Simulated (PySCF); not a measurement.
Gas-phase reaction: 5 SiH2F ⇌ SiF2 + 2 Si2H5 + 3 F

Method: PySCF energies plus ideal-gas RRHO corrections (1 bar). † marks an energy on the PBE0/def2-TZVP geometry and frequencies; other levels use their own. CCSD(T) freezes the core. 6-31G* has spherical d functions here. Open shells (unrestricted): SiH2F (multiplicity 2), Si2H5 (multiplicity 2), F (multiplicity 2, electronic degeneracy 6); the rest are closed-shell singlets. Spin-orbit splitting is ignored; it lowers the true energy and changes the entropy of F. B3LYP is the form with VWN-RPA correlation. SiH2F, Si2H5: computed as isolated molecules; such fragments, hydroxides, amides, oligomers or adducts are transient or little studied in the gas. CCSD(T) isn't extrapolated to the basis-set limit; its ΔH°(298 K) is 822.0 kJ in def2-SVP and 928.8 kJ in def2-TZVPP. The harmonic model lacks anharmonicity and excited electronic states, which grow with temperature; levels with a mode under 35 cm⁻¹ are left out. Internal rotation in Si2H5 is treated as a harmonic vibration of one conformer, which makes the entropy rough.

ΔH° and ΔS° at 298 K: B3LYP/6-31G* 916 kJ, 73 J/K; B3LYP/def2-TZVP† 972 kJ, 73 J/K; CCSD(T)/def2-TZVPP† 929 kJ, 73 J/K; HF/6-31G* 660 kJ, 70 J/K.

Question: With the heat capacities included, give log10 K (1 bar) at 500, 600, 1000, 1400, 1800 K from B3LYP/6-31G*, B3LYP/def2-TZVP†, CCSD(T)/def2-TZVPP†, HF/6-31G*.

Answer: 
```tsv
T (K)	B3LYP/6-31G*	B3LYP/def2-TZVP†	CCSD(T)/def2-TZVPP†	HF/6-31G*
500	-91.6	-97.5	-93.0	-65.1
600	-75.5	-80.4	-76.7	-53.4
1000	-43.1	-46.1	-43.8	-29.9
1400	-29.1	-31.2	-29.5	-19.7
1800	-21.2	-22.8	-21.6	-13.9
```
